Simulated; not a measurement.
# Screening in YPO4 (I4_1/amd)

Aim: the electronic dielectric constant of YPO4 (I4_1/amd) by perturbation theory, a sum over states and the RPA step of G0W0.

Method: linear response on r2SCAN, plane waves, PAW.

The database entry behind the starting cell differs from later determinations by our own check (impure mineral, about 0.2 % long), so it need not match the best structure at ambient conditions.

## 1. Starting point

It takes space group I4_1/amd (No. 141, tetragonal). Conventional cell: a = 6.895 Å, b = 6.895 Å, c = 6.028 Å, α = 90.00°, β = 90.00°, γ = 90.00°. Y has 8 O at 2.31 to 2.38 Å nearest. P has 4 O at 1.54 Å nearest. O has 1 P at 1.54 Å and 2 Y at 2.31 to 2.38 Å nearest. Farther neighbours and most contacts between anions are not listed.

The cell and positions come from the Crystallography Open Database and are kept as given unless a step says otherwise. The default PAW set here is soft_2. Its files were made with PBE.

## 2. Response to a homogeneous field

The response to a uniform field gives ε∞, a yardstick for the screening that GW builds on its mesh.

This step: dielectric response by perturbation theory, r2SCAN, plane waves, PAW.

input.yaml reads:

```yaml
crystal:
  lattice:
    - [-3.44735, 3.44735, 3.0138]
    - [3.44735, -3.44735, 3.0138]
    - [3.44735, 3.44735, -3.0138]
  atoms:
    - { symbol: "Y", position: [0.75, 0.25, 0.5] }
    - { symbol: "Y", position: [0.0, 0.0, 0.0] }
    - { symbol: P, position: [0.5, 0.5, 0.0] }
    - { symbol: P, position: [0.25, 0.75, 0.5] }
    - { symbol: O, position: [0.1661, 0.3408, 0.8253] }
    - { symbol: O, position: [0.0908, 0.7655, 0.6747] }
    - { symbol: O, position: [0.5155, 0.3408, 0.1747] }
    - { symbol: O, position: [0.0908, 0.4161, 0.3253] }
    - { symbol: O, position: [0.5839, 0.9092, 0.6747] }
    - { symbol: O, position: [0.6592, 0.8339, 0.1747] }
    - { symbol: O, position: [0.2345, 0.9092, 0.3253] }
    - { symbol: O, position: [0.6592, 0.4845, 0.8253] }
kpoints:
  mp_grid: { grid: [6, 6, 6] }
hamiltonian:
  xc: r2scan
scf:
  occupations: { method: fixed }
dielectric: {}
```

Started as:

```console
$ dft run input.yaml --threads 24 --pin off --max-ram 82944MiB --backend cuda --events-out ev --progress --plain --runs-dir out --devices 1 --max-vram 78GiB
```

Numbers of over 12 decimals in the logs are rounded to 6 here.

Output:

```text
GPUs: using 1 of 1 available (devices: 1).
Engine: dft, aarch64-unknown-linux-gnu
Pseudopotentials: kind: paw
Pseudopotential: Y, paw, valence charge 11, recommended cutoff 500 eV (meta_gga), Y.paw
Pseudopotential: P, paw, valence charge 5, recommended cutoff 500 eV (meta_gga), P.paw
Pseudopotential: O, paw, valence charge 6, recommended cutoff 500 eV (meta_gga), O.paw
Functional definition: r2SCAN
  parameter k0 = 0.174
  parameter k1 = 0.065
  parameter a1 = 4.9479
  exchange = r2scan_x(k0 = k0, k1 = k1, a1 = a1)
  correlation = r2scan_c
device memory: the entry about to start is reckoned to put 7.8 GiB on a device that reports 160.7 GiB free (of which the cap on the GPU budget leaves the run 78.0 GiB)
GPU FFT provider: cuFFT
GPU libraries: cuBLAS 13.8.1, cuFFT 12.4.0, cuSOLVER 12.3.2
GPU matrix products: emulated (plane waves: as basis.precision tells), large ones in fixed point in workspaces of 1.00 GiB
Crystal: 12 atoms, lattice volume = 143.267 Å³
Basis set: ecut = 500 eV, 3683 PW (Γ), exchange–correlation on 192×192×192 points (64 copies of the dense FFT grid, shifted against one another)
Bands: 52, of which v1, the nominal top of the filled ones, is band 40 counted from 1 (39 counted from 0)
Symmetry: 16 space group operations
k-points: 68 of 216 (irreducible under 2 space group operations, time reversal used)
Non-local potential: Y, projectors of the file, l = 0: 3, l = 1: 2, l = 2: 2, l = 3: 1
Non-local potential: P, projectors of the file, l = 0: 2, l = 1: 2, l = 2: 2
Non-local potential: O, projectors of the file, l = 0: 2, l = 1: 2, l = 2: 1
PAW form: soft (Blöchl's): semilocal exchange-correlation on the pseudo side does not see the compensation charge
PAW frozen core: Y, regenerated for the run's functional (the file was generated under x = pbe(κ = 0.804, μ = 0.219515), c = pbe(β = 0.066725))
PAW frozen core: P, regenerated for the run's functional (the file was generated under x = pbe(κ = 0.804, μ = 0.219515), c = pbe(β = 0.066725))
PAW frozen core: O, regenerated for the run's functional (the file was generated under x = pbe(κ = 0.804, μ = 0.219515), c = pbe(β = 0.066725))
PAW one-centre angular grid: Y, 590 points (default); XC on 160 Gauss nodes
PAW one-centre angular grid: P, 302 points (default); XC on 160 Gauss nodes
PAW one-centre angular grid: O, 302 points (default); XC on 160 Gauss nodes
Initial density: superposition of atomic densities (neutral atoms: chi_scale 0, normalization atom), corrected by the library's trained network
Initial wavefunctions: pseudopotential atomic-orbital guess
GPU buffer pool allocated for 110592 grid points (all kernels)
GPU transforms: local potential: pruned to the plane-wave sphere, on 45×45×45; band sums: pruned to the plane-wave sphere, on 48×48×48
Functional: x = r2scan, c = r2scan; τ floored in thin density (d = 2e-4 eV/Å³)
SCF iter   1: F=—  HF=-13805.026630 eV  |F-HF|=—  |Δ(HF+E_count)|=         —  Δρ=9.30e-3  dr2=1.30e-1  dr2_τ=1.05e0  ethr=1.77e-3  ⟨swp⟩=5.0  Hψ=14456  notcnv=0  defer=607
preconditioner: auto → Resta (q_TF=auto, 2.476 Å⁻¹)  ε∞=3.3  [insulator: Δε(μ)=6.818 eV  Ē_g=17.920 eV  n_scr=42 (ndim 8)  ℏωp=27.0 eV  f_vac=0.037  ε∞_Penn≈3.3]
SCF iter   2: F=—  HF=-13805.300827 eV  |F-HF|=—  |Δ(HF+E_count)|=   2.74e-1  Δρ=5.29e-3  dr2=2.66e-2  dr2_τ=3.10e-3  ethr=1.62e-4  ⟨swp⟩=2.9  Hψ=7026  notcnv=0  defer=670
SCF iter   3: F=—  HF=-13805.296123 eV  |F-HF|=—  |Δ(HF+E_count)|=   4.70e-3  Δρ=1.27e-3  dr2=1.77e-3  dr2_τ=3.18e-4  ethr=3.32e-5  ⟨swp⟩=3.9  Hψ=6100  notcnv=0  defer=680
SCF iter   4: F=—  HF=-13805.296042 eV  |F-HF|=—  |Δ(HF+E_count)|=   8.06e-5  Δρ=2.46e-4  dr2=5.87e-5  dr2_τ=1.19e-5  ethr=2.21e-6  ⟨swp⟩=2.8  Hψ=5632  notcnv=0  defer=679
SCF iter   5: F=—  HF=-13805.296053 eV  |F-HF|=—  |Δ(HF+E_count)|=   1.05e-5  Δρ=4.95e-5  dr2=3.81e-6  dr2_τ=3.40e-7  ethr=7.33e-8  ⟨swp⟩=2.1  Hψ=5677  notcnv=0  defer=663
SCF iter   6: F=—  HF=-13805.296163 eV  |F-HF|=—  |Δ(HF+E_count)|=   1.11e-4  Δρ=1.50e-5  dr2=3.36e-7  dr2_τ=1.80e-8  ethr=4.76e-9  ⟨swp⟩=2.0  Hψ=5702  notcnv=0  defer=607
SCF iter   7: F=—  HF=-13805.296163 eV  |F-HF|=—  |Δ(HF+E_count)|=   2.29e-8  Δρ=2.64e-6  dr2=1.01e-8  dr2_τ=1.62e-9  ethr=4.20e-10  ⟨swp⟩=2.0  Hψ=5252  notcnv=0  defer=599
SCF iter   8: F=—  HF=-13805.296163 eV  |F-HF|=—  |Δ(HF+E_count)|=   1.04e-9  Δρ=4.65e-7  dr2=2.73e-10  dr2_τ=3.66e-11  ethr=1.27e-11  ⟨swp⟩=2.2  Hψ=5509  notcnv=0  defer=595
SCF iter   9: F=-13805.296163 eV  HF=-13805.296163 eV  |F-HF|=0.00e0  |Δ(HF+E_count)|=  3.35e-10  Δρ=1.19e-7  dr2=1.68e-11  dr2_τ=1.26e-12  ethr=1.00e-12  ⟨swp⟩=16.2  Hψ=17215  notcnv=0
SCF 1 converged in 9 iterations: F = -13805.296163 eV  dr2 = 1.68e-11
  greatest PAW one-centre occupation: 0.996 electrons in one spin orbital (limit 2), on the Y atom at site 1 (counted from 0), in its partial waves of l = 0
the response reads at least the filled bands of the reference SCF and the lowest empty band at each k-point, and that SCF's band table does not vouch for those bands. The notice of the band table in this run's record says why
device memory: the entry about to start is reckoned to put 0.8 GiB on a device that reports 160.4 GiB free (of which the cap on the GPU budget leaves the run 77.8 GiB)
NSCF: frozen V_eff on 1 k-points
device memory: the entry about to start is reckoned to put 0.8 GiB on a device that reports 160.4 GiB free (of which the cap on the GPU budget leaves the run 77.8 GiB)
NSCF: frozen V_eff on 1 k-points
device memory: the entry about to start is reckoned to put 0.1 GiB (of the 0.4 GiB reckoned in all, the device holds 0.3 GiB already) on a device that reports 160.4 GiB free (of which the cap on the GPU budget leaves the run 77.8 GiB)
device memory: the entry about to start is reckoned to put 19.4 GiB (of the 19.6 GiB reckoned in all, the device holds 0.3 GiB already) on a device that reports 160.4 GiB free (of which the cap on the GPU budget leaves the run 77.8 GiB)
DFPT response loops at Γ: preconditioner auto → none (the input reference at scf.mixing.eps_inf says where Resta's filter doesn't serve); β = 0.50; Broyden in place of MSR1
SCF converged after 9 iterations
Free energy (F): -13805.296163 eV
Harris-Foulkes:  -13805.296163 eV  (|F-HF|=0.00e0)
Internal energy: -13805.296163 eV  (E = F + TS)
E sigma→0 (E₀):  -13805.296163 eV
Fermi energy:    6.350943 eV
--- Per-component energies (eV) ---
  E_band       = -358.256734
  E_kinetic    = 2201.434178
  E_local      = -4259.429873  (includes V_loc(G=0)·N_el)
  E_nonlocal   = 536.928610
  E_hartree    = 1465.762375
  E_xc         = -1052.700187
  E_vxc        = -1440.319951  (∫ρ·V_xc dr)
  E_paw        = -8118.652899  (= ΣΔE_a)
  E_vpaw       = -415.779154  (= ΣTr[D̂ρ^β])
  E_aug_tail   = 0.008189  (compensation charges beyond the density's cutoff)
  E_vtau       = 87.376583  (kinetic-family band-sum trace: ∫τ·v_τ [+ j·A + Jᵃ·Aᵃ] dr)
  E_ewald      = -4577.901437
  E_core_change = -0.745119  (= ΣΔE_core)
  E_smearing   = -0.000000  (= −TS)
  E_closure    = -0.000000  (closes the sum)
  Σ components = -13805.296163   (vs F -13805.296163, Δ=0.00e0)
--- Band table (eV; the first three rows and the last of 68) ---
  k-point 0: bands = [... 36 lower, 5.8342, 5.8530, 5.8530, 6.3509, 13.1732, 13.2587, 13.9975, 14.4016, ... 8 higher]
  k-point 1: bands = [... 36 lower, 5.8189, 5.8307, 5.8393, 6.2639, 13.0581, 13.5282, 13.8155, 14.2486, ... 8 higher]
  k-point 2: bands = [... 36 lower, 5.7234, 5.7561, 5.8366, 6.0595, 12.9444, 13.3712, 13.9517, 14.1505, ... 8 higher]
  k-point 67: bands = [... 36 lower, 5.3368, 5.3368, 5.6695, 5.6695, 13.7473, 13.7473, 14.3707, 14.3707, ... 8 higher]
--- Dielectric response (ions clamped): 2 representative field directions + reference, on 68 of 216 k-points (Σ response iterations 17) ---
  k mesh reduced under 2 symmetry operations, with k and −k counted as one. Each operation leaves every solved perturbation unchanged. A smaller set is not considered because the run solves the response to a homogeneous field
  ε∞ (high-frequency dielectric tensor):
        2.999469     0.000000     0.000000
        0.000000     2.999469     0.000000
       -0.000000    -0.000000     3.357943
  Born effective charges Z* (e; rows j = field, columns β = displacement):
    site 0:
         3.79020   -0.00000    0.00000
        -0.00000    3.79020    0.00000
        -0.00000    0.00000    4.16284
    site 1:
         3.79020   -0.00000    0.00000
        -0.00000    3.79020    0.00000
         0.00000    0.00000    4.16284
    site 2:
         3.39950   -0.00000    0.00000
        -0.00000    3.39950    0.00000
         0.00000    0.00000    4.40035
    site 3:
         3.39950   -0.00000    0.00000
        -0.00000    3.39950    0.00000
        -0.00000    0.00000    4.40035
    site 4:
        -1.04695    0.00000    0.00000
        -0.00000   -2.54790   -0.54505
         0.00000   -0.49825   -2.14080
    site 5:
        -2.54790   -0.00000    0.54505
        -0.00000   -1.04695    0.00000
         0.49825    0.00000   -2.14080
    site 6:
        -1.04695   -0.00000    0.00000
        -0.00000   -2.54790    0.54505
         0.00000    0.49825   -2.14080
    site 7:
        -2.54790   -0.00000   -0.54505
         0.00000   -1.04695    0.00000
        -0.49825    0.00000   -2.14080
    site 8:
        -1.04695   -0.00000    0.00000
        -0.00000   -2.54790   -0.54505
        -0.00000   -0.49825   -2.14080
    site 9:
        -2.54790   -0.00000   -0.54505
         0.00000   -1.04695    0.00000
        -0.49825    0.00000   -2.14080
    site 10:
        -1.04695    0.00000    0.00000
        -0.00000   -2.54790    0.54505
        -0.00000    0.49825   -2.14080
    site 11:
        -2.54790   -0.00000    0.54505
        -0.00000   -1.04695    0.00000
         0.49825    0.00000   -2.14080
  Z* charge neutrality: 1.639e-4 e pre-enforcement
  k-mesh period / interband length: 34.4 Å / 0.99 Å = 34.80 at k = (0.0000, 0.0000, 0.0000), direct gap 6.822 eV — 14 or more, which is no proof of convergence
```

The job ended after 9.6 s (1 × NVIDIA GB200 (shared by 2 runs) with 24 threads of Arm Neoverse V2, shared host; peak memory 4.1 GiB; 2.3 min of CPU time).

One over ε∞ averages 0.32, somewhat over the quarter of exact exchange in PBE0.

High-frequency dielectric tensor:

```
3.00 0.00 0.00
0.00 3.00 0.00
0.00 0.00 3.36
```

Born effective charge (e), principal values of the symmetric part by kind of site:

| atom | atoms with these values | low | middle | high | mean |
| --- | --- | --- | --- | --- | --- |
| Y1 | 2 | 3.79 | 3.79 | 4.16 | 3.91 |
| P3 | 2 | 3.40 | 3.40 | 4.40 | 3.73 |
| O5 | 8 | -2.90 | -1.78 | -1.05 | -1.91 |

In full for O5:

```
-1.05  0.00  0.00
 0.00 -2.55 -0.55
 0.00 -0.50 -2.14
```

## 3. Independent-particle spectrum

The independent-particle spectrum shows where the oscillator strength lies, before excitons and local fields.

This step: independent-particle optics on r2SCAN, plane waves, PAW.

input.yaml, as its differences from that of step 2:

```diff
@@ -24,2 +24,4 @@
   occupations: { method: fixed }
-dielectric: {}
+  n_extra_bands: 98
+output:
+  optics: { e_range: [0, 25], de: 0.1, sigma: 0.2 }
```

Output:

```text
[...]
GPUs: using 1 of 1 available (devices: 1).
[...]
concurrent solve slots: 15 of 24 are kept, ahead of what memory takes: no pass of the eigensolver takes more rounds on 15
[...]
Crystal: 12 atoms, lattice volume = 143.267 Å³
Basis set: ecut = 500 eV, 3683 PW (Γ), exchange–correlation on 180×180×180 points (64 copies of the dense FFT grid, shifted against one another)
Bands: 138, of which v1, the nominal top of the filled ones, is band 40 counted from 1 (39 counted from 0)
Symmetry: 16 space group operations
[...]
k-points: 30 of 216
[...]
SCF iter   1: F=—  HF=-13805.027505 eV  |F-HF|=—  |Δ(HF+E_count)|=         —  Δρ=9.33e-3  dr2=1.31e-1  dr2_τ=1.05e0  ethr=1.77e-3  ⟨swp⟩=4.3  Hψ=15272  notcnv=0  defer=2865
[...]
SCF iter   8: F=—  HF=-13805.296163 eV  |F-HF|=—  |Δ(HF+E_count)|=   2.48e-9  Δρ=4.69e-7  dr2=2.79e-10  dr2_τ=3.49e-11  ethr=8.55e-12  ⟨swp⟩=2.0  Hψ=2128  notcnv=0  defer=2878
[...]
SCF 1 converged in 9 iterations: F = -13805.296163 eV  dr2 = 7.69e-12
[...]
SCF converged after 9 iterations
[...]
k-point 1: bands = [... 36 lower, 5.8189, 5.8308, 5.8393, 6.2639, 13.0581, 13.5282, 13.8155, 14.2486, ... 18 higher]
  k-point 2: bands = [... 36 lower, 5.7234, 5.7561, 5.8366, 6.0595, 12.9444, 13.3712, 13.9517, 14.1505, ... 18 higher]
  k-point 29: bands = [... 36 lower, 5.3368, 5.3368, 5.6695, 5.6695, 13.7473, 13.7473, 14.3707, 14.3707, ... 18 higher]
```

It took 6.3 s on 1 × NVIDIA GB200 (shared by 2 runs) with 24 threads; peak memory 3.6 GiB; 47 s of CPU time.

This step gave:

```
ε∞ without local fields (xx, yy, zz)                                   : 3.078, 3.078, 3.369
electrons in the f-sum (xx, yy, zz)                                    : 60.48, 60.48, 60.77
bands in the explicit sum (the static value is completed to all bands) : 138
```

The sum gives ε∞ = 3.08 and 3.37 without local fields.

The ε₂ has structure finer than the step of the table below, so its rows give means over 0.5 eV, whole bins alone (the curve runs from 0 to 25 eV). Peaks (eV: height): xx=yy 8.70: 3.63, 10.80: 3.85, 12.50: 3.02, 19.70: 2.39; zz 7.40: 2.49, 8.80: 5.79, 9.70: 6.18, 13.50: 3.91, 19.60: 2.23.

Independent particles, no local fields, Gaussian width 0.2 eV. ε₂ against photon energy; means over each step:

| photon energy (eV) | xx=yy | zz |
| --- | --- | --- |
| 6.0 | 5.5e-6 | 0 |
| 6.5 | 0.0472 | 0.00483 |
| 7.0 | 1.00 | 0.818 |
| 7.5 | 1.45 | 2.24 |
| 8.0 | 1.61 | 1.87 |
| 8.5 | 3.01 | 4.48 |
| 9.0 | 3.46 | 4.97 |
| 9.5 | 3.13 | 5.19 |
| 10.0 | 2.74 | 5.04 |
| 10.5 | 3.22 | 3.60 |
| 11.0 | 3.68 | 3.68 |
| 11.5 | 3.06 | 3.25 |
| 12.0 | 2.40 | 2.10 |
| 12.5 | 2.88 | 2.30 |
| 13.0 | 2.63 | 3.23 |
| 13.5 | 2.69 | 3.71 |
| 14.0 | 2.87 | 2.79 |
| 14.5 | 2.45 | 2.76 |
| 15.0 | 2.01 | 2.40 |
| 15.5 | 1.65 | 2.30 |
| 16.0 | 1.73 | 2.36 |
| 16.5 | 1.62 | 1.25 |
| 17.0 | 1.59 | 1.20 |
| 17.5 | 1.54 | 1.52 |
| 18.0 | 1.77 | 1.90 |
| 18.5 | 1.84 | 1.95 |
| 19.0 | 1.65 | 1.84 |
| 19.5 | 2.20 | 2.08 |
| 20.0 | 2.22 | 1.61 |
| 20.5 | 1.94 | 1.31 |
| 21.0 | 1.51 | 1.29 |
| 21.5 | 1.27 | 1.19 |
| 22.0 | 1.05 | 1.02 |
| 22.5 | 1.01 | 0.842 |
| 23.0 | 1.08 | 0.769 |
| 23.5 | 0.945 | 0.703 |
| 24.0 | 0.683 | 0.639 |
| 24.5 | 0.676 | 0.610 |

(Continued in part 2 of 2.)

[Paths, hosts, dates, memory and timing lines, banners, echoed tables and standing remarks are left out of the program output.]

[Logs are printed without paths, hosts, clocks, repeated set-up lines and the standing remarks that a program may print on its own settings, such as how far it seeks lower states.]

[Runs of the session that timed out or met a known fault of the program may be left out.]

[Cells called generated may have been cut or substituted from an entry of the Crystallography Open Database or the Materials Project.]

[Hosts, paths, dates, database ids (printed as entryN), source tags and the programs' standing remarks are cut or masked in the printed files.]
